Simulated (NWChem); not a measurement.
# CH2GaNO; SMILES O=C=[N][GaH2]

```xyz
6

Ga     0.0556    -1.1321     0.0000
H      1.6042    -1.3752     0.0000
H     -1.1238    -2.1561     0.0000
N     -0.4938     0.6446     0.0000
C     -0.0917     1.7877     0.0000
O      0.2255     2.9237     0.0000
```
Atoms are numbered in this order, from 1.

All runs: NWChem. Coordinates come from a B3LYP/6-31G* (spherical d) optimisation. B3LYP is NWChem's, with the RPA form of VWN correlation. Ions are spin-unrestricted doublets at the neutral geometry; other ion states weren't tried.

```
level               vertical ionisation energy, ΔSCF (eV)  −ε(HOMO) (eV)  ΔSCF minus −ε(HOMO) (eV)
------------------  -------------------------------------  -------------  ------------------------
B3LYP/aug-cc-pVDZ                                   10.44           8.10                      2.34
PBE/aug-cc-pVDZ                                         …              …                         …
PBE0/aug-cc-pVDZ                                    10.45           8.32                      2.13
M06-2X/aug-cc-pVDZ                                  10.77           9.59                      1.18
r2SCAN/aug-cc-pVDZ                                  10.27           7.28                      2.99
```

**Question.** What belongs in the gaps?

**Answer.** 
- PBE/aug-cc-pVDZ, vertical ionisation energy, ΔSCF (eV): 10.13
- PBE/aug-cc-pVDZ, −ε(HOMO) (eV): 7.00
- PBE/aug-cc-pVDZ, ΔSCF minus −ε(HOMO) (eV): 3.13
